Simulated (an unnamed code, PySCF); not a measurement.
This unnamed-code input computes a CAM-B3LYP/def2-TZVPD energy:

Input for the unnamed code:
```yaml
crystal:
  periodic: [false, false, false]
  atoms:
    - {symbol: Si, position_ang: [-1.09170908, -0.42147452, 0.05912026]}
    - {symbol: Si, position_ang: [1.09170908, 0.42147452, -0.05912026]}
    - {symbol: H, position_ang: [-1.80417259, 0.13430899, -1.16431801]}
    - {symbol: H, position_ang: [-1.78305292, 0.40210078, 1.13479131]}
    - {symbol: H, position_ang: [1.78305292, -0.40210078, -1.13479131]}
    - {symbol: H, position_ang: [1.80417259, -0.13430899, 1.16431801]}
basis:
  gaussian:
    orbitals: def2-TZVPD
hamiltonian:
  xc: {name: CAM-B3LYP}
total_charge: -1
magnetization: {spin_polarized: true, initial_magnetization: 1}
output: {forces: true}
```

### Question
Write an input for the same energy in PySCF and say what it gives.

### Answer

```python
from pyscf import gto, scf, dft

mol = gto.M(
    atom='''
    Si   -1.09170908   -0.42147452    0.05912026
    Si    1.09170908    0.42147452   -0.05912026
    H    -1.80417259    0.13430899   -1.16431801
    H    -1.78305292    0.40210078    1.13479131
    H     1.78305292   -0.40210078   -1.13479131
    H     1.80417259   -0.13430899    1.16431801
    ''',
    basis='def2-tzvpd',
    charge=-1,
    spin=1,
    verbose=4,
)

mf = dft.UKS(mol, xc='camb3lyp').density_fit(auxbasis='def2-universal-jkfit')
mf.grids.level = 3
mf.conv_tol = 1e-9
mf.max_cycle = 100
mf.max_memory = 1500
mf.kernel()
if not mf.converged:
    mf = mf.newton()
    mf.kernel(mf.make_rdm1())
for _ in range(2):
    mo, _, stable, _ = mf.stability(return_status=True)
    if stable:
        break
    mf.kernel(mf.make_rdm1(mo, mf.mo_occ))
mf.analyze()
```
It gives -581.38062 Eh, and the unnamed code -581.38055 Eh, a difference of 0.07 mEh, from the treatment of integrals and grids.
